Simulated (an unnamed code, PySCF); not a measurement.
System: PbF2, net charge -1, doublet state. 
Structure (B3LYP-D3(BJ)/def2-TZVP (unnamed code) minimum search):
```
Pb
F 1 2.1578
F 1 2.1578 2 98.28
```
Charge -1, spin multiplicity 2.

Total electronic energies in hartree. Valence correlation only, unless marked. Open shells are spin-unrestricted. No spin-orbit coupling. Frozen are the shells of the preceding noble gas and the d and f shells that filled before the atom's block. In def2 rows, elements after Kr have scalar-relativistic effective core potentials. Basis-set limits of correlation are two-point, X^-3; Hartree-Fock from the larger set. [CCSD(T)-MP2]/basis is that difference in the basis named.

```csv
level,program,energy (Eh)
HF/def2-SVP,unnamed code,-390.61421
HF-D4/def2-TZVPD,PySCF + dftd4,-390.90459
BLYP/def2-TZVPD,unnamed code,-392.75121
revPBE-D3(BJ)/def2-TZVPD,unnamed code + dftd3,-392.79405
PBE0/def2-TZVPD,unnamed code,-392.58067
r2SCAN0-D4/def2-TZVPD,unnamed code + dftd4,(withheld)
PW6B95-D4/def2-TZVPD,PySCF + dftd4,-393.06932
HSE06-D3(BJ)/def2-TZVPD,unnamed code + dftd3,(withheld)
CAM-B3LYP/def2-TZVPD,unnamed code,(withheld)
B2GP-PLYP-D3(BJ)/def2-TZVPD,unnamed code + dftd3,-392.22846
RPA@PBE/def2-TZVPP,unnamed code,-391.73787
RPA@PBE/def2-QZVPP,unnamed code,-391.85716
MP2/def2-SVPD,unnamed code,-391.13460
CCSD(T)/def2-TZVPP,unnamed code,-391.50526
"RI-MP2/CBS(def2-TZVPPD,def2-QZVPPD)+[CCSD(T)-MP2]/def2-TZVPPD",unnamed code,-391.6242
```

Problem. Some entries are withheld; supply them.

Solution. 
- r2SCAN0-D4/def2-TZVPD, energy (Eh): -392.69271
- HSE06-D3(BJ)/def2-TZVPD, energy (Eh): -392.57238
- CAM-B3LYP/def2-TZVPD, energy (Eh): -392.70562
